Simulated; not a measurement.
C2H11FSi3, SMILES [C@@H]([SiH2]C[SiH3])([SiH3])F.

Geometry: B3LYP-D3(BJ)/def2-SVP. The structure was generated by enumeration; whether it is a known compound was not checked. One conformer was computed; it need not be the lowest.

Two levels are set side by side: PBE/def2-SVPD and CAM-B3LYP/def2-SVPD. Energy differences of separate SCF runs at the same geometry; the states with an electron removed or added have multiplicity 2 and 2. Differences are taken from unrounded values.

| quantity | CAM-B3LYP |
|---|---|
| vertical ionisation energy (eV) | 10.22 |
| vertical singlet–triplet gap (eV) | 6.56 |

**Question.** What does PBE give, and how far is it from CAM-B3LYP? (The exact figures need the calculation; the answer reports its results.)

**Answer.** 
```tsv
quantity	PBE	PBE minus CAM-B3LYP
vertical ionisation energy (eV)	9.48	-0.73
vertical singlet–triplet gap (eV)	5.72	-0.83
```
